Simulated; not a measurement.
**LaCuB in the AlB2 type: Migdal–Eliashberg transition temperature**

Wanted: λ, ω_log and Tc of LaCuB in the AlB2 type. The cell shown first is a relaxed one, from steps not shown here.

Method: DFT PBE, scalar-relativistic, plane waves, PAW.

The structure was built from a prototype and need not be the compound's stable phase.

**1. The cell after earlier relaxation steps**

Symmetry: P-6m2, No. 187, hexagonal system. Conventional cell: a = 3.789 Å, b = 3.789 Å, c = 4.249 Å, α = 90.00°, β = 90.00°, γ = 120.00°. Nearest to La lie 6 B at 3.05 Å and 6 Cu at 3.05 Å. Nearest to B lie 3 Cu at 2.19 Å and 6 La at 3.05 Å. Cu has 3 B at 2.19 Å and 6 La at 3.05 Å nearest. Farther neighbours are not listed.

**2. Electron–phonon run: q 3×3×2, k 6×6×6, scattering 12×12×8**

The run that gives the couplings also evaluates McMillan's and Allen and Dynes's formulas and, where asked, the Eliashberg equations, over a range of μ*.

Input file input.yaml:

```yaml
crystal:
  lattice:
    - [3.7893694061, 0.0, 0.0]
    - [-1.8946847031, 3.28169017, 0.0]
    - [0.0, 0.0, 4.2490314131]
  atoms:
    - { symbol: La, position: [0.0, 0.0, 0.0] }
    - { symbol: B, position: [0.3333333333, 0.6666666667, 0.5] }
    - { symbol: Cu, position: [0.6666666667, 0.3333333333, 0.5] }
kpoints:
  mp_grid: { grid: [6, 6, 6] }
hamiltonian:
  xc: pbe
scf:
  occupations: { method: methfessel_paxton, width: 0.2 }
output:
  eigenvalues: true
phonons:
  method: dfpt
  qmesh: [3, 3, 2]
  temperatures: { t_max: 1000, t_step: 50 }
  qpath:
    path:
      - [[0.0, 0.0, 0.0], [0.5, 0.0, 0.0], [0.33333333, 0.33333333, 0.0], [0.0, 0.0, 0.0], [0.0, 0.0, 0.5], [0.5, 0.0, 0.5], [0.33333333, 0.33333333, 0.5], [0.0, 0.0, 0.5]]
      - [[0.5, 0.0, 0.5], [0.5, 0.0, 0.0]]
      - [[0.33333333, 0.33333333, 0.5], [0.33333333, 0.33333333, 0.0]]
    npoints: 10
  electrical_resistivity:
    mesh: [12, 12, 8]
    temperatures: [20.0, 50.0, 77.0, 100.0, 150.0, 200.0, 300.0, 400.0, 600.0, 800.0]
  superconductivity: { mesh: [12, 12, 8] }
```

Command:

```
dft run input.yaml --threads 4 --pin off --max-ram 10240MiB --backend cpu --events-out ev --progress --plain --runs-dir out
```

Numbers of over 12 decimals in the logs are rounded to 6 here.

Output:

```text
Engine: dft, x86_64-unknown-linux-gnu
Pseudopotentials: kind: paw
Pseudopotential: La, paw, valence charge 11, recommended cutoff 420 eV (normal), La.paw
Pseudopotential: B, paw, valence charge 3, recommended cutoff 420 eV (normal), B.paw
Pseudopotential: Cu, paw, valence charge 19, recommended cutoff 420 eV (normal), Cu.paw
Functional definition: PBE
  parameter kappa = 0.804
  parameter beta = 0.066725
  exchange = pbe_x(kappa = kappa, mu = beta*pi^2/3)
  correlation = pbe_c(beta = beta)
Crystal: 3 atoms, lattice volume = 52.839 Å³
Basis set: ecut = 420 eV, 1011 PW (Γ), exchange–correlation on 54×54×60 points (8 copies of the dense FFT grid, shifted against one another)
Bands: 21, of which v1, the nominal top of the filled ones, is band 17 counted from 1 (16 counted from 0)
Symmetry: 12 space group operations
k-points: 28 of 216 (time reversal used)
Non-local potential: La, projectors of the file, l = 0: 3, l = 1: 2, l = 2: 2, l = 3: 3
Non-local potential: B, projectors of the file, l = 0: 2, l = 1: 2, l = 2: 1
Non-local potential: Cu, projectors of the file, l = 0: 3, l = 1: 2, l = 2: 3, l = 3: 1
PAW form: soft (Blöchl's): semilocal exchange-correlation on the pseudo side does not see the compensation charge
PAW one-centre angular grid: La, 590 points (default); XC on 64 Gauss nodes
PAW one-centre angular grid: B, 110 points (default); XC on 64 Gauss nodes
PAW one-centre angular grid: Cu, 590 points (default); XC on 64 Gauss nodes
Initial density: superposition of atomic densities (neutral atoms: chi_scale 0, normalization atom), corrected by the library's trained network
Initial wavefunctions: pseudopotential atomic-orbital guess
Functional: x = pbe(κ = 0.804, μ = 0.219515), c = pbe(β = 0.066725)
SCF iter   1: F=—  HF=-13031.187367 eV  |F-HF|=—  |Δ(HF+E_count)|=         —  Δρ=4.52e-3  dr2=1.31e-2  ethr=1.77e-3  ⟨swp⟩=4.1  Hψ=2289  notcnv=0
preconditioner: auto → Kerker (q_TF=auto, 2.522 Å⁻¹)  [metal: Δε(μ)=0.021 eV  Ē_g=8.314 eV  σ=0.200 eV  W_gap=0.09  n_scr=20 (ndim 8)  ℏωp=24.5 eV  f_vac=0.000  D(μ)=2.05/eV (n_scr^D=20)]
SCF iter   2: F=—  HF=-13031.185591 eV  |F-HF|=—  |Δ(HF+E_count)|=   1.78e-3  S|Δr|=    0.00e0  Δρ=1.91e-3  dr2=2.87e-3  ethr=3.98e-5  ⟨swp⟩=2.4  Hψ=1173  notcnv=0
SCF iter   3: F=—  HF=-13031.185432 eV  |F-HF|=—  |Δ(HF+E_count)|=   1.59e-4  S|Δr|=    0.00e0  Δρ=1.50e-3  dr2=1.03e-3  ethr=8.70e-6  ⟨swp⟩=2.0  Hψ=815  notcnv=0
SCF iter   4: F=—  HF=-13031.185313 eV  |F-HF|=—  |Δ(HF+E_count)|=   1.19e-4  S|Δr|=    0.00e0  Δρ=3.65e-4  dr2=7.62e-5  ethr=3.13e-6  ⟨swp⟩=2.0  Hψ=852  notcnv=0
SCF iter   5: F=—  HF=-13031.185318 eV  |F-HF|=—  |Δ(HF+E_count)|=   4.74e-6  S|Δr|=    0.00e0  Δρ=8.26e-5  dr2=3.13e-6  ethr=2.31e-7  ⟨swp⟩=2.5  Hψ=986  notcnv=0
SCF iter   6: F=—  HF=-13031.185324 eV  |F-HF|=—  |Δ(HF+E_count)|=   5.94e-6  S|Δr|=    0.00e0  Δρ=3.12e-5  dr2=5.87e-7  ethr=9.48e-9  ⟨swp⟩=2.0  Hψ=889  notcnv=0
SCF iter   7: F=—  HF=-13031.185324 eV  |F-HF|=—  |Δ(HF+E_count)|=   1.53e-8  S|Δr|=    0.00e0  Δρ=1.06e-5  dr2=7.79e-8  ethr=1.78e-9  ⟨swp⟩=2.3  Hψ=966  notcnv=0
SCF iter   8: F=—  HF=-13031.185324 eV  |F-HF|=—  |Δ(HF+E_count)|=   9.58e-9  S|Δr|=    0.00e0  Δρ=2.33e-6  dr2=3.90e-9  ethr=2.36e-10  ⟨swp⟩=2.1  Hψ=827  notcnv=0
SCF iter   9: F=—  HF=-13031.185324 eV  |F-HF|=—  |Δ(HF+E_count)|=  1.09e-11  S|Δr|=    0.00e0  Δρ=5.38e-7  dr2=2.04e-10  ethr=1.18e-11  ⟨swp⟩=2.0  Hψ=1019  notcnv=0
SCF iter  10: F=—  HF=-13031.185324 eV  |F-HF|=—  |Δ(HF+E_count)|=  1.64e-11  S|Δr|=    0.00e0  Δρ=1.92e-7  dr2=2.72e-11  ethr=1.00e-12  ⟨swp⟩=2.1  Hψ=963  notcnv=0
[...]
SCF 1 converged in 11 iterations: F = -13031.185324 eV  dr2 = 3.68e-12
  greatest PAW one-centre occupation: 1.000 electrons in one spin orbital (limit 2), on the Cu atom at site 2 (counted from 0), in its partial waves of l = 0
phonons: the bands overlap, so this run is a metal and interpolates without the dipole-dipole term. If the crystal is really an insulator or semiconductor, its LO-TO splitting is missing
NSCF: frozen V_eff on 28 k-points
NSCF: frozen V_eff on 52 k-points
DFPT response loops at q = (0, 0, 0) (fractional): preconditioner auto → Kerker (q_TF=auto, 2.522 Å⁻¹) (partly filled bands, converged f_vac=0.000); β = 1.00, the filter's whole step (`scf.mixing.beta` (0.50) is not read by the response loops under this deck's `scf.mixing.preconditioner`; to damp them name `kerker` or `kerker_dos`, under which they read `scf.mixing.beta`, and type it under 1.00, their step now; both keys bind the ground state too); Broyden in place of MSR1
NSCF: frozen V_eff on 104 k-points
DFPT response loops at q = (0, 0, -0.5) (fractional): mixed as the last ones told, above
NSCF: frozen V_eff on 168 k-points
DFPT response loops at q = (0, 0.333333, 0) (fractional): mixed as the last ones told, above
NSCF: frozen V_eff on 168 k-points
DFPT response loops at q = (0, 0.333333, -0.5) (fractional): mixed as the last ones told, above
NSCF: frozen V_eff on 168 k-points
DFPT response loops at q = (0.333333, 0.333333, 0) (fractional): mixed as the last ones told, above
NSCF: frozen V_eff on 168 k-points
DFPT response loops at q = (0.333333, 0.333333, -0.5) (fractional): mixed as the last ones told, above
[...]
SCF iter   2: F=—  HF=-13031.185591 eV  |F-HF|=—  |Δ(HF+E_count)|=   1.78e-3  S|Δr|=    0.00e0  Δρ=1.91e-3  dr2=2.87e-3  ethr=3.98e-5  ⟨swp⟩=2.4  Hψ=1173  notcnv=0
SCF iter   3: F=—  HF=-13031.185432 eV  |F-HF|=—  |Δ(HF+E_count)|=   1.59e-4  S|Δr|=    0.00e0  Δρ=1.50e-3  dr2=1.03e-3  ethr=8.70e-6  ⟨swp⟩=2.0  Hψ=815  notcnv=0
SCF iter   4: F=—  HF=-13031.185313 eV  |F-HF|=—  |Δ(HF+E_count)|=   1.19e-4  S|Δr|=    0.00e0  Δρ=3.65e-4  dr2=7.62e-5  ethr=3.13e-6  ⟨swp⟩=2.0  Hψ=852  notcnv=0
SCF iter   5: F=—  HF=-13031.185318 eV  |F-HF|=—  |Δ(HF+E_count)|=   4.74e-6  S|Δr|=    0.00e0  Δρ=8.26e-5  dr2=3.13e-6  ethr=2.31e-7  ⟨swp⟩=2.5  Hψ=986  notcnv=0
SCF iter   6: F=—  HF=-13031.185324 eV  |F-HF|=—  |Δ(HF+E_count)|=   5.94e-6  S|Δr|=    0.00e0  Δρ=3.12e-5  dr2=5.87e-7  ethr=9.48e-9  ⟨swp⟩=2.0  Hψ=889  notcnv=0
SCF iter   7: F=—  HF=-13031.185324 eV  |F-HF|=—  |Δ(HF+E_count)|=   1.53e-8  S|Δr|=    0.00e0  Δρ=1.06e-5  dr2=7.79e-8  ethr=1.78e-9  ⟨swp⟩=2.3  Hψ=966  notcnv=0
SCF iter   8: F=—  HF=-13031.185324 eV  |F-HF|=—  |Δ(HF+E_count)|=   9.58e-9  S|Δr|=    0.00e0  Δρ=2.33e-6  dr2=3.90e-9  ethr=2.36e-10  ⟨swp⟩=2.1  Hψ=827  notcnv=0
SCF iter   9: F=—  HF=-13031.185324 eV  |F-HF|=—  |Δ(HF+E_count)|=  1.09e-11  S|Δr|=    0.00e0  Δρ=5.38e-7  dr2=2.04e-10  ethr=1.18e-11  ⟨swp⟩=2.0  Hψ=1019  notcnv=0
[...]
150.00      2.2417e1              no      1.2974e1      1.2974e1      4.1303e1        2.3420e1          2.2260e1
    200.00      3.3258e1              no      1.9543e1      1.9543e1      6.0688e1        3.4577e1          3.2982e1
    300.00      5.4320e1              no      3.2574e1      3.2574e1      9.7812e1        5.6685e1          5.3823e1
    400.00      7.4369e1              no      4.5369e1      4.5369e1      1.3237e2        7.8126e1          7.3665e1
    600.00      1.1226e2              no      7.0899e1      7.0899e1      1.9498e2        1.1890e2          1.1120e2
    800.00      1.4834e2              no      9.6947e1      9.6947e1      2.5112e2        1.5772e2          1.4703e2
  mean free path at 20 K (of a tensor a third of its trace): 1198 nm by what each carries, 874 by the Fermi surface alone
  Hall coefficient in a weak field at 20 K (a third of the trace): 3.864e-10 m³/C (as a tensor it moves by 34.0 % between the two finest meshes); by each state's relaxation time: 4.694e-10 m³/C; by a constant relaxation time: 2.665e-10 m³/C
  mean free path at 50 K (of a tensor a third of its trace): 73.0 nm by what each carries, 57.4 by the Fermi surface alone
  Hall coefficient in a weak field at 50 K (a third of the trace): 3.032e-10 m³/C (as a tensor it moves by 33.8 % between the two finest meshes); by each state's relaxation time: 3.172e-10 m³/C; by a constant relaxation time: 2.655e-10 m³/C
  mean free path at 77 K (of a tensor a third of its trace): 29.6 nm by what each carries, 24.0 by the Fermi surface alone
  Hall coefficient in a weak field at 77 K (a third of the trace): 2.734e-10 m³/C (as a tensor it moves by 26.5 % between the two finest meshes); by each state's relaxation time: 2.845e-10 m³/C; by a constant relaxation time: 2.643e-10 m³/C
  mean free path at 100 K (of a tensor a third of its trace): 18.3 nm by what each carries, 15.0 by the Fermi surface alone
  Hall coefficient in a weak field at 100 K (a third of the trace): 2.590e-10 m³/C (as a tensor it moves by 22.9 % between the two finest meshes); by each state's relaxation time: 2.701e-10 m³/C; by a constant relaxation time: 2.632e-10 m³/C
  mean free path at 150 K (of a tensor a third of its trace): 9.38 nm by what each carries, 7.86 by the Fermi surface alone
  Hall coefficient in a weak field at 150 K (a third of the trace): 2.465e-10 m³/C (as a tensor it moves by 20.7 % between the two finest meshes); by each state's relaxation time: 2.574e-10 m³/C; by a constant relaxation time: 2.606e-10 m³/C
  mean free path at 200 K (of a tensor a third of its trace): 6.19 nm by what each carries, 5.25 by the Fermi surface alone
  Hall coefficient in a weak field at 200 K (a third of the trace): 2.442e-10 m³/C (as a tensor it moves by 20.5 % between the two finest meshes); by each state's relaxation time: 2.548e-10 m³/C; by a constant relaxation time: 2.573e-10 m³/C
  mean free path at 300 K (of a tensor a third of its trace): 3.71 nm by what each carries, 3.18 by the Fermi surface alone
  Hall coefficient in a weak field at 300 K (a third of the trace): 2.450e-10 m³/C (as a tensor it moves by 19.6 % between the two finest meshes); by each state's relaxation time: 2.553e-10 m³/C; by a constant relaxation time: 2.482e-10 m³/C
  mean free path at 400 K (of a tensor a third of its trace): 2.68 nm by what each carries, 2.30 by the Fermi surface alone
  Hall coefficient in a weak field at 400 K (a third of the trace): 2.435e-10 m³/C (as a tensor it moves by 18.0 % between the two finest meshes); by each state's relaxation time: 2.539e-10 m³/C; by a constant relaxation time: 2.365e-10 m³/C
  mean free path at 600 K (of a tensor a third of its trace): 1.72 nm by what each carries, 1.50 by the Fermi surface alone
  Hall coefficient in a weak field at 600 K (a third of the trace): 2.300e-10 m³/C (as a tensor it moves by 13.7 % between the two finest meshes); by each state's relaxation time: 2.412e-10 m³/C; by a constant relaxation time: 2.085e-10 m³/C
  mean free path at 800 K (of a tensor a third of its trace): 1.26 nm by what each carries, 1.11 by the Fermi surface alone
  Hall coefficient in a weak field at 800 K (a third of the trace): 2.096e-10 m³/C (as a tensor it moves by 10.5 % between the two finest meshes); by each state's relaxation time: 2.214e-10 m³/C; by a constant relaxation time: 1.799e-10 m³/C
  the resistivity times a path that all electrons share, by the Fermi surface of the deck's mesh alone (a third of the trace): 1.577e-15 Ω·m²
  not converged in the mesh (λ; λ_tr; the resistivity at 20 K by 33.33 %; the resistivity at 50 K by 23.78 %; the resistivity at 77 K by 24.27 %; the resistivity at 100 K by 24.70 %; the resistivity at 150 K by 25.07 %; the resistivity at 200 K by 24.95 %; the resistivity at 300 K by 23.65 %; the resistivity at 400 K by 21.35 %; the resistivity at 600 K by 15.08 %; the resistivity at 800 K by 11.56 %): between neighb [...]
  vibrations of 18 cells: unjudged by the run; compare a larger repeat
  the changes of the potential over all sites missed a rigid shift's by 0.00 % (the site terms' by 0.01 %)
  at the force constants' own smearing the fine mesh and the k-points of their solves give squared frequencies that differ by 29.9 % of the larger at the most, at (0.3333, 0.3333, -0.5)
--- Superconductivity: potentials and phonons of a 3×3×2 supercell ---
           mesh         λ    ħω_log (meV)  μ* declared at (meV)
        12×12×8    0.6208          16.413               24.494
          6×6×4    0.7153          15.483               23.402
  λ by the species' shares of the modes' patterns: La 0.2491, B 0.2350, Cu 0.1367
  with the Fermi level up to 50.7 meV (the hardest mode) off, states and modes as they are: density of states 0.7494 to 1.2132 /eV of one spin and cell, λ 0.5399 to 0.8122
  transition temperature on the deck's mesh (K), isotropic and anisotropic, restricted to the Fermi surface (FSR) and over the full bandwidth (FBW), and the last with the density of states resolved in a narrower window:
        μ*   McMillan   Allen–Dynes      iso. FSR      iso. FBW    aniso. FSR    aniso. FBW  narrow window
      0.08      5.824         6.052         5.318         5.313         5.435         5.392          5.403
      0.10      4.818         4.987         4.236         4.229         4.347         4.313          4.315
      0.12      3.894         4.018         3.301         3.302         3.404         3.388          3.380
      0.13      3.465         3.571         2.887         2.895         2.987         2.980          2.968
      0.14      3.061         3.150         2.509         2.524         2.603         2.608          2.591
      0.16      2.328         2.390         1.852         1.883         1.937         1.963          1.938
      0.20      1.179         1.206         0.907         0.962         0.971         1.028          0.994
  isotope coefficients −∂ln Tc/∂ln M under μ* = 0.13, the force constants as they are, of the isotropic transitions restricted to the Fermi surface and over the full bandwidth: La 0.246 and 0.248, B 0.030 and 0.029, Cu 0.107 and 0.108
  gaps at the Fermi level over the full bandwidth under μ* = 0.1, 1.078 K: 0.433 to 0.876 meV
  gaps at the Fermi level over the full bandwidth under μ* = 0.13, 0.745 K: 0.278 to 0.612 meV
  gaps at the Fermi level over the full bandwidth under μ* = 0.16, 0.491 K: 0.168 to 0.410 meV
  not converged in the mesh (λ, the transition temperature): between neighbouring meshes, the two finest first, λ moves by 15.22 % and the anisotropic transition temperature over the full bandwidth at μ* = 0.13 by 52.98 %; converged means that the two finest part by at most 2.00 % and 5.00 %
  vibrations of 18 cells: unjudged by the run; compare a larger repeat
  the changes of the potential over all sites missed a rigid shift's by 0.00 % (the site terms' by 0.01 %)
  at the force constants' own smearing the fine mesh and the k-points of their solves give squared frequencies that differ by 29.9 % of the larger at the most, at (0.3333, 0.3333, -0.5)
[key lines of the parts left out:]
SCF converged after 11 iterations
Free energy (F): -13031.185324 eV
Fermi energy:    12.614528 eV
```

The job ended after 4.2 min (4 threads of Intel Xeon 6975P-C (Granite Rapids), shared host; peak memory 5.4 GiB).

This step gave:

| Item | Value |
| --- | --- |
| volume per atom | 17.61 Å³/atom |
| metallic on mesh | yes |
| gap on the k-mesh | 0 eV |
| zero point energy | 0.1008 eV/cell |
| share of imaginary modes in the plain interpolation between solved wavevectors | 0 |
| highest frequency, solved or plainly interpolated | 405.9 cm⁻¹ |
| Debye temperature (second moment) | 388 K |
| resistivity at 300 K | 54.32 μΩ cm, mean of the axes |
| coupling constant λ | 0.6208 |
| density of states at the Fermi level | 0.8889 states/eV a spin and cell |
| log mean phonon energy ħω_log | 16.41 meV |
| transport coupling constant λ_tr | 0.6438, 0.6438, 0.6128 (xx, yy, zz) |
| Drude plasma energy | 4.738, 4.738, 2.635 eV (xx, yy, zz) |
| resistivity times mean free path | 11.48, 11.48, 24.36 × 10⁻¹⁶ Ω m² (xx, yy, zz) |
| second-moment phonon energy ħω₂ | 24.49 meV |

Transition temperatures:

```
  μ*  McMillan Tc (K)  Allen–Dynes Tc (K)  isotropic Fermi-surface Tc (K)  isotropic full bandwidth Tc (K)  anisotropic Fermi-surface Tc (K)  anisotropic full bandwidth Tc (K)  anisotropic narrow window Tc (K)
0.08             5.82                6.05                            5.32                             5.31                              5.43                               5.39                               5.4
 0.1             4.82                4.99                            4.24                             4.23                              4.35                               4.31                              4.32
0.12             3.89                4.02                             3.3                              3.3                               3.4                               3.39                              3.38
0.13             3.47                3.57                            2.89                              2.9                              2.99                               2.98                              2.97
0.14             3.06                3.15                            2.51                             2.52                               2.6                               2.61                              2.59
0.16             2.33                2.39                            1.85                             1.88                              1.94                               1.96                              1.94
 0.2             1.18                1.21                           0.907                            0.962                             0.971                               1.03                             0.994
```

(Part 1 of 3 ends here.)

[Logs are printed without paths, hosts, clocks, repeated set-up lines and the standing remarks that a program may print on its own settings, such as how far it seeks lower states.]

[Hosts, paths, dates, database ids (printed as entryN), source tags and the programs' standing remarks are cut or masked in the printed files.]
